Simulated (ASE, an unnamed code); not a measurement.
# H6C3NClO (P2_1/c) (192 atoms): geometry optimisation, part 2 of 2

Wanted: the relaxed structure of H6C3NClO (P2_1/c) (192 atoms) and its electronic structure.

unnamed code; Kohn-Sham DFT, PBE+D4, PAW (set soft_2), plane waves.

The cell: 96 H, 48 C, 16 N, 16 Cl and 16 O. Only the Γ point is sampled, in a cell whose shortest periodic width is 9 Å.

So far. Step 3 (Relaxation): The relaxation changed the energy by -46.5 meV/atom, and atoms moved by 0.077 Å r.m.s., 0.17 Å at most.

### 5. Single point at the relaxed geometry

One more single point at the end of the walk gives the fuller output and checks the residual forces.

The input, input.yaml:

```yaml
crystal:
  lattice:
    - [13.76, 0.0, 0.0]
    - [0.0, 16.402, 0.0]
    - [-2.49885, 0.0, 8.95592]
  atoms:
    - { symbol: H, position: [0.29304, 0.12792, 0.3278] }
    - { symbol: H, position: [0.2059, 0.37735, 0.17007] }
    - { symbol: H, position: [0.207, 0.37142, 0.66979] }
    - { symbol: H, position: [0.29352, 0.1215, 0.82829] }
    - { symbol: H, position: [0.24425, 0.03696, 0.3847] }
    - { symbol: H, position: [0.25522, 0.28652, 0.11362] }
    - { symbol: H, position: [0.25593, 0.46221, 0.61243] }
    - { symbol: H, position: [0.24438, 0.21233, 0.88499] }
    - { symbol: H, position: [0.02285, 0.24108, 0.7189] }
    - { symbol: H, position: [0.47764, 0.4921, 0.78349] }
    - { symbol: H, position: [0.47735, 0.25915, 0.28299] }
    - { symbol: H, position: [0.02289, 0.00951, 0.21892] }
    - { symbol: H, position: [0.48146, 0.15268, 0.79645] }
    - { symbol: H, position: [0.01755, 0.40166, 0.70226] }
    - { symbol: H, position: [0.01627, 0.34841, 0.20259] }
    - { symbol: H, position: [0.48214, 0.09771, 0.29721] }
    - { symbol: H, position: [0.38299, 0.22107, 0.48179] }
    - { symbol: H, position: [0.11731, 0.47103, 0.01566] }
    - { symbol: H, position: [0.11497, 0.2791, 0.51644] }
    - { symbol: H, position: [0.38426, 0.02874, 0.98282] }
    - { symbol: H, position: [0.33599, 0.23175, 0.63991] }
    - { symbol: H, position: [0.16381, 0.48083, 0.85672] }
    - { symbol: H, position: [0.16093, 0.26768, 0.35747] }
    - { symbol: H, position: [0.33709, 0.01798, 0.14081] }
    - { symbol: C, position: [0.32403, 0.11022, 0.55475] }
    - { symbol: C, position: [0.17568, 0.35969, 0.94321] }
    - { symbol: C, position: [0.17491, 0.38928, 0.44282] }
    - { symbol: C, position: [0.32453, 0.13943, 0.05529] }
    - { symbol: C, position: [0.3794, 0.19117, 0.58572] }
    - { symbol: C, position: [0.12051, 0.44071, 0.91192] }
    - { symbol: C, position: [0.11846, 0.30878, 0.41229] }
    - { symbol: C, position: [0.38038, 0.05868, 0.08659] }
    [... 154 atom lines left out ...]
    - { symbol: Cl, position: [0.93537, 0.88047, 0.38633] }
    - { symbol: Cl, position: [0.56452, 0.63077, 0.10992] }
    - { symbol: O, position: [0.81827, 0.56603, 0.66137] }
    - { symbol: O, position: [0.68161, 0.81534, 0.83829] }
    - { symbol: O, position: [0.68184, 0.93517, 0.33913] }
    - { symbol: O, position: [0.81764, 0.68522, 0.16131] }
kpoints:
  mp_grid: { grid: [1, 1, 1] }
hamiltonian:
  xc: pbe
  dispersion: d4
scf:
  occupations: { method: fixed }
output:
  forces: true
  stress: true
  populations: true
  dos:
    method: { smearing: { sigma: 0.08 } }
    de: 0.1
    projected: { site_lists: { C: [C], Cl: [Cl], H: [H], "N": ["N"], O: [O] } }
  eigenvalues: true
  write_density: true
  write_potential: true
  volumetric_format: npy
  elf: true
```

Started as:

```sh
> dft run input.yaml --threads 4 --pin off --max-ram 8192MiB --backend cpu --events-out ev --progress --plain --runs-dir out
```

Numbers of over 12 decimals in the logs are rounded to 6 here.

The program printed:

```text
[...]
Crystal: 192 atoms, lattice volume = 2021.275 Å³
Basis set: ecut = 420 eV, 39499 PW (Γ), exchange–correlation on 192×240×128 points (8 copies of the dense FFT grid, shifted against one another)
Bands: 480, of which v1, the nominal top of the filled ones, is band 288 counted from 1 (287 counted from 0)
Symmetry: 1 space group operations
[...]
k-points: 1
[...]
SCF iter   1: F=—  HF=-46109.427679 eV  |F-HF|=—  |Δ(HF+E_count)|=         —  Δρ=3.32e-3  dr2=2.07e-1  ethr=1.77e-3  ⟨swp⟩=5.0  Hψ=1678  notcnv=0  defer=189
[...]
SCF iter   9: F=-46109.422947 eV  HF=-46109.422947 eV  |F-HF|=9.89e-9  |Δ(HF+E_count)|=   1.54e-7  Δρ=1.29e-6  dr2=3.06e-8  ethr=1.74e-11  ⟨swp⟩=21.0  Hψ=4894  notcnv=0
SCF 1 converged in 9 iterations: F = -46109.422947 eV  dr2 = 3.06e-8
[...]
SCF converged after 9 iterations
Free energy (F): -46109.422947 eV
[...]
Internal energy: -46109.422947 eV  (E = F + TS)
E sigma→0 (E₀):  -46109.422947 eV
Fermi energy:    0.017972 eV
[...]
--- Forces (eV/Å), atoms counted from 1 ---
  atom   1  H      0.00123590     0.00253907    -0.00317535
  atom   2  H     -0.00303501     0.00465901     0.00757722
  atom   3  H     -0.00485788     0.00113860     0.00704689
  atom   4  H      0.00349687    -0.00168392     0.00054173
  atom   5  H     -0.00087456    -0.00221056    -0.00193036
  atom   6  H     -0.00102575    -0.01756539     0.00318975
  atom   7  H     -0.00027241    -0.00141300     0.00030171
  atom   8  H      0.00213292     0.00030750    -0.00115614
  atom   9  H     -0.00384558    -0.00033971     0.00033056
  atom  10  H      0.00374415    -0.00588633     0.00128038
  atom  11  H     -0.00344963    -0.00263242    -0.00387499
  atom  12  H      0.00272425    -0.00117758    -0.00001713
  atom  13  H      0.00125942    -0.00015660    -0.00095580
  atom  14  H      0.00247018     0.00263714     0.00236271
[...]
atom 191  O      0.00021113    -0.00249984     0.00170448
  atom 192  O      0.00276054     0.00135941    -0.00096177
  max |Σ_I F_I| component: 1.23e-4 eV/Å
--- Stress (GPa, compression-positive) ---
       -0.081000       0.002142       0.025399
        0.002142      -0.373429      -0.002915
        0.025399      -0.002915      -0.374948
  P = ⅓ Tr σ = -0.2765 GPa (-2.765 kbar)
--- Band table (eV) ---
[...]
--- Löwdin populations: 192 sites ---
  site symbol       q [e]
     0      H      0.6817
     1      H      0.6816
     2      H      0.6817
[...]
191      O      6.4852
  spilling = 0.011450 (of n_electrons = 576.000000)
```

The job ended after 52 s (4 threads of Arm Neoverse V1, shared host; peak memory 2.9 GiB).

The run gave:

```
free energy                                      : -46109.4229 eV
free energy per atom                             : -240.1532 eV/atom
SCF cycles                                       : 9
pressure                                         : -0.2765 GPa
r.m.s. force component                           : 0.00541 eV/Å
longest force                                    : 0.03176 eV/Å
Fermi energy                                     : 0.01797 eV
gap (highest filled to lowest empty level) : 4.755 eV
spilling of the projection                       : 0.01145
```

Löwdin charges by element and coordination (they lack the spilled electrons, 0.034 e an atom on average):

| element | coordination | atoms | mean charge (e) | spread | least | most |
| --- | --- | --- | --- | --- | --- | --- |
| C | all | 48 | -0.0167 | 0.344 | -0.313 | 0.467 |
| C | 3 | 16 | 0.466 | 1.0e-4 | 0.466 | 0.467 |
| C | 4 | 32 | -0.258 | 0.0543 | -0.313 | -0.204 |
| Cl | all | 16 | -0.101 | 3.0e-4 | -0.102 | -0.101 |
| H | all | 96 | 0.246 | 0.0508 | 0.195 | 0.318 |
| N | all | 16 | -0.427 | 2.0e-4 | -0.427 | -0.426 |
| O | all | 16 | -0.485 | 2.0e-4 | -0.485 | -0.485 |

States in the cell by windows of 1 eV, zero at the Fermi level; the larger projections on atomic orbitals stand beside the total:

| from (eV) | to (eV) | total | C p | Cl p | H s | O p | N p |
| --- | --- | --- | --- | --- | --- | --- | --- |
| -10 | -9 | 29.9 | 6.2 | 1.2 | 5.6 | 0.4 | 3.0 |
| -9 | -8 | 20.6 | 2.8 | 0.4 | 4.4 | 1.4 | 6.8 |
| -8 | -7 | 26.8 | 4.3 | 0.5 | 6.2 | 1.4 | 10.5 |
| -7 | -6 | 38.5 | 13.8 | 0.7 | 7.6 | 3.5 | 9.7 |
| -6 | -5 | 45.9 | 24.9 | 3.3 | 7.3 | 4.2 | 3.5 |
| -5 | -4 | 55.0 | 22.1 | 8.5 | 5.2 | 11.5 | 3.9 |
| -4 | -3 | 65.0 | 30.2 | 7.2 | 10.2 | 10.3 | 5.1 |
| -3 | -2 | 36.1 | 13.6 | 6.1 | 8.4 | 4.6 | 2.6 |
| -2 | -1 | 38.5 | 2.3 | 30.7 | 1.9 | 1.6 | 1.5 |
| -1 | 0 | 86.9 | 5.6 | 24.1 | 2.5 | 34.0 | 18.7 |
| 0 | 1 | 2.6 | 0.3 | 0.0 | 0.0 | 1.9 | 0.3 |
| 1 | 4 | 0.0 | 0.0 | 0.0 | 0.0 | 0.0 | 0.0 |
| 4 | 5 | 7.9 | 3.5 | 0.3 | 0.6 | 1.1 | 1.1 |

The curve was stored every 0.100 eV, coarse against its broadening of 0.08 eV, so these counts are rough.

With fixed occupations the program's Fermi level is the highest filled level; weight inside the gap is the broadening of levels at its edges.

Between -20 and -10 eV lie 130 more states.

The levels nearest the highest filled one (over half full), pooled over k-points and spins:

```
level less the highest filled one (eV)  occupation
                               -0.0419           2
                               -0.0401           2
                               -0.0385           2
                               -0.0269           2
                               -0.0247           2
                                     0           2
                                  4.75           0
                                  4.85           0
                                  4.85           0
                                  5.03           0
                                  5.03           0
                                  5.10           0
```

Valence density in the ab plane at fractional z = 0.109, with atoms of H and Cl and C and N within 0.2 Å of it. It is the smooth field of the valence electrons, not physical close to the nuclei.

Ten even steps from '0' (0.0 e/Å³) to '9' (3.4 e/Å³), each cell a mean:
```
000000000000000000000000000000000000000
000000000000000000000000000000000000000
000000012210000000000000001221000000000
000000159841000000000000003896200000000
000000025641000000000000001466200000000
000000000110000000000000000011100000000
000000000012310000000000000000122100000
022210000026962000001221000001488310000
242341000012542100014324200000145310000
233431000000123321123343200000012332111
110000000000135543211000000000002454321
000000000000133210000000000000012321100
000000000000000000000000000000000000000
000000000000000000000000000000000000000
000000012210000000000000001221000000000
000000159841000000000000003897200000000
000000025641000000000000001466200000000
000000000110000000000000000011100000000
000000000012210000000000000000122100000
022210000026952000001221000001387310000
242341000002542100014424200000145310000
233431000000123321113344200000012332111
100000000000135543111000000000002454321
000000000000133210000000000000012321100
```
Columns run along a (13.8 Å), rows up along b (16.4 Å). Atoms in or near the plane, at fractional coordinates: H at (0.26, 0.29), Cl at (0.06, 0.13), H at (0.25, 0.79), Cl at (0.06, 0.63), H at (0.76, 0.29), C at (0.88, 0.06), N at (0.72, 0.34), Cl at (0.56, 0.13), H at (0.75, 0.79), N at (0.72, 0.84), Cl at (0.56, 0.63).

Electrostatic potential energy in the ab plane at fractional z = 0.109, with atoms of H and Cl and C and N within 0.2 Å of it. With pseudopotentials it is smooth inside the atoms' cores, unlike the true potential.

Ten even steps from '0' (-46 eV) to '9' (7 eV), each cell a mean:
```
999999999999999999999999999999999999999
999999999999999999999999999999999999999
999999987799999999999999998778999999999
999999840059999999999999996102899999999
999999974238999999999999998532699999999
999999999658999999999999999985799999999
999999999998799999999999999999988999999
976689999984148999998657899999622689999
610038999997326899983001599999852379999
732259999999875578875224799999987656888
888999999999850027788899999999997200577
999999999999646689999999999999985667899
999999999999999999999999999999999999999
999999999999999999999999999999999999999
999999987899999999999999998778999999999
999999840059999999999999996102899999999
999999974248999999999999998532699999999
999999999658999999999999999985799999999
999999999998899999999999999999988999999
976689999984248999998667899999623689999
610028999997325899983000599999852379999
732259999998765578875224799999987656888
899999999999850027788999999999997200577
999999999999756679999999999999985667899
```
Columns run along a (13.8 Å; values clipped at the 3rd and 97th percentile), rows up along b (16.4 Å). Atoms in or near the plane, at fractional coordinates: H at (0.26, 0.29), Cl at (0.06, 0.13), H at (0.25, 0.79), Cl at (0.06, 0.63), H at (0.76, 0.29), C at (0.88, 0.06), N at (0.72, 0.34), Cl at (0.56, 0.13), H at (0.75, 0.79), N at (0.72, 0.84), Cl at (0.56, 0.63).

Mean Löwdin charges: C -0.02, Cl -0.10, H +0.25, N -0.43, O -0.48 e (they miss 1.1 % of the electrons, so they add up to more than the cell's charge). The largest share in the top eV of filled states is O p (41 % of the projected weight), and in the lowest eV of empty states C p (48 % of the projected weight).

The surroundings of H168, picked at random, nearest first, numbered as they follow in the input and with coordinates relative to it.

```
atom      x      y      z  distance (Å)  bonds  Löwdin charge (e)
H168   0.00   0.00   0.00          0.00      1               0.22
C176   0.73   0.66  -0.50          1.10      4              -0.31
H164   1.03   0.17  -1.43          1.77      1               0.20
C180   1.90   0.81   0.45          2.12      4              -0.20
C172   0.04   1.99  -0.77          2.13      3               0.47
 H60   2.36  -0.16   0.68          2.47      1               0.22
H160   1.62   1.31   1.38          2.50      1               0.21
H145  -1.08   1.79   1.67          2.68      1               0.32
O192  -0.31   2.73   0.18          2.75      1              -0.49
H149  -1.90   0.31   2.18          2.91      1               0.32
 H98  -1.87  -2.31   0.28          2.99      1               0.32
H114  -2.74  -0.79  -1.09          3.05      1               0.19
N181  -1.43   1.20   2.42          3.06      3              -0.43
H118  -1.69  -0.60  -2.49          3.07      1               0.22
N184  -0.17   2.30  -2.05          3.09      3              -0.43
```

The column of bonds counts only the pairs H-C within 1.34 Å, H-N within 1.27 Å, C-C within 1.85 Å, C-Cl within 2.17 Å, C-N within 1.73 Å, C-O within 1.68 Å; other neighbours, such as metal atoms beside each other in a compound, aren't counted, and periodic images can show an atom twice.

### 6. A changed input

A doubtful change is made on purpose, to see how the program answers.

This step: Kohn-Sham DFT, PBE+D4, PAW (set soft_2), localised support functions (medium) (unnamed code).

input.yaml, the sections that differ from step 5:

```yaml
crystal:
  lattice:
    - [13.76, 0.0, 0.0]
    - [0.0, 16.402, 0.0]
    - [-2.49885, 0.0, 8.95592]
  atoms:
    [... the 192 atom lines of step 2 ...]
scf:
  occupations: { method: fixed }
  eigensolver: { kind: { support_functions: { accuracy: medium, radius: 1.5 } } }
  max_iter: 60
output:
  forces: true
# kpoints, hamiltonian: as in step 5
```

The program printed:

```text
Warning: scf.eigensolver.kind.support_functions: disabling space-group detection — the functions' gradient is summed over unrotated k-points, so no spatial operation reduces the k-mesh or symmetrises the density; time reversal is kept, so that k and −k are solved as one point where they differ and the mesh holds both, and exact exchange and, on two spinor components, a DFT+U term hold to it where the run has them: [...]
Warning: basis.ecutwfc = 464 eV, auto-derived: no grid that the accuracy of the support functions lays serves the files at the lower one that their records recommend; a deck with other species or settings can derive another value
settings of this run that can trade accuracy for cost: scf.eigensolver.kind.support_functions [...]
Engine: dft, aarch64-unknown-linux-gnu
Pseudopotentials: kind: paw
Pseudopotential: H, paw, valence charge 1, recommended cutoff 420 eV (normal), H.paw
Pseudopotential: C, paw, valence charge 4, recommended cutoff 420 eV (normal), C.paw
Pseudopotential: N, paw, valence charge 5, recommended cutoff 420 eV (normal), N.paw
Pseudopotential: Cl, paw, valence charge 7, recommended cutoff 420 eV (normal), Cl.paw
Pseudopotential: O, paw, valence charge 6, recommended cutoff 420 eV (normal), O.paw
[... 5 lines on functional and potentials left out ...]
Error: SCF: the radius of support functions is under 3.27 Å, the least for these sites at the functions' level (scf.eigensolver.kind.support_functions.accuracy). Use scf.eigensolver.kind: auto, or type scf.eigensolver.kind.support_functions.radius at least as long, [...]
```

The job ended after 11 s (4 threads; peak memory 0.46 GiB).

The program refuses radii under 3.27 Å for these atoms at this level.

### 7. Changed: scf.mixing.preconditioner = "ldos" and total_charge = 1

Changed here: scf.mixing.preconditioner = "ldos" and total_charge = 1.

This step: Kohn-Sham DFT, PBE+D4, PAW (set soft_2), plane waves (unnamed code).

input.yaml, the sections that differ from step 6:

```yaml
scf:
  occupations: { method: fixed }
  mixing: { preconditioner: ldos }
output:
  forces: true
  stress: true
  populations: true
  dos:
    method: { smearing: { sigma: 0.1 } }
    de: 0.1
    projected: { site_lists: { C: [C], Cl: [Cl], H: [H], "N": ["N"], O: [O] } }
  eigenvalues: true
total_charge: 1
# crystal, kpoints, hamiltonian: as in step 6
```

The program printed:

```text
Error: inconsistent input (scf.mixing.preconditioner, scf.occupations.method): ldos needs the smeared local DOS at the Fermi level to build its model. With no smearing kernel (method: fixed, a smearing width below the step floor, tetrahedron integration, or explicit occupations) the LDOS field is never tabulated. [...]
```

The job ended after 0.03 s (4 threads; peak memory 0.032 GiB).

The run ended with an error.

The program's message: “Error: inconsistent input (scf.mixing.preconditioner, scf.occupations.method): ldos needs the smeared local DOS at the Fermi level to build its model. With no smearing kernel (method: fixed, a smearin …”

Runs without a result: scf.mixing.preconditioner = "ldos" and total_charge = 1 (refused).

### 8. Outcome

```
energy change in the relaxation                  : -46.54 meV/atom
r.m.s. displacement                              : 0.077 Å
largest displacement                             : 0.17 Å
free energy per atom                             : -240.1532 eV/atom
density                                          : 1.413 g/cm³
pressure                                         : -0.2765 GPa
r.m.s. force component                           : 0.00541 eV/Å
gap (highest filled to lowest empty level) : 4.755 eV
wall time of the 3 DFT runs                      : 4.3 min
```

Relaxation lowers the energy by 46.5 meV/atom and moves atoms by 0.077 Å r.m.s.; the r.m.s. force component goes from 1.6 to 0.0054 eV/Å, the pressure goes from 3.5 to -0.28 GPa, and the gap from 4.59 to 4.75 eV. By the final cutoffs no bond was broken or made. First to last step the energy falls by 8.936 eV; the largest move, 0.17 Å, is that of H51. The C-O bonds change most in mean length: from 1.217 Å (spread 0.040) to 1.257 Å (spread 0.000). Counting bonds as in the table, 67 % of C atoms have 4, all Cl atoms have 1, all H atoms have 1 and all N atoms have 3 bonded neighbours. The highest filled and lowest empty levels differ by 4.75 eV at Γ alone; the mesh holds the band edges only if they fold onto it, so the gap at this level can be narrower or closed, while semilocal functionals tend to narrow gaps against experiment.

Caveats: Forces of over 1 eV/Å at the start, largest on C, show that the listed positions lie far from a minimum at this level.

[Logs are printed without paths, hosts, clocks, repeated set-up lines and the standing remarks that a program may print on its own settings, such as how far it seeks lower states.]

[Hosts, paths, dates, database ids (printed as entryN), source tags and the programs' standing remarks are cut or masked in the printed files.]
